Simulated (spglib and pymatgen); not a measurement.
Film: La3SnC, Pm-3m (No. 221), a = b = c = 5.2203 Å, α = β = γ = 90.00°.

Substrate: ZnO, P6₃mc (No. 186), a = b = 3.2373 Å, c = 5.2221 Å, α = β = 90.00°, γ = 120.00°; face (001).

Q: How well do low-index faces of La3SnC match ZnO (001)? Give a small common cell within about 3 % in length and 1 % in angle.

A: One answer among several that fit: lattice matching after Zur and McGill, cells up to 250 Å², about 3 % in length and 1 % in angle, strain as put on the film; geometry alone, chemistry at the interface ignored.

```csv
film face,film meshes,substrate meshes,area (Å²),side 1 (Å),side 2 (Å),angle (°),strain 1 (%),strain 2 (%)
(001),none,–,–,–,–,–,–,–
(110),none,–,–,–,–,–,–,–
(111),3,16,145.2,12.95,12.95,60.0,+1.3,+1.3
(211),none,–,–,–,–,–,–,–
```

ZnO: Structure: Materials Project mp-2133, relaxed with DFT.

The structure is the DFT-relaxed one (GGA, GGA+U or r2SCAN) of Materials Project entry mp-1206443. Analysis: spglib and pymatgen, 0.01 Å.
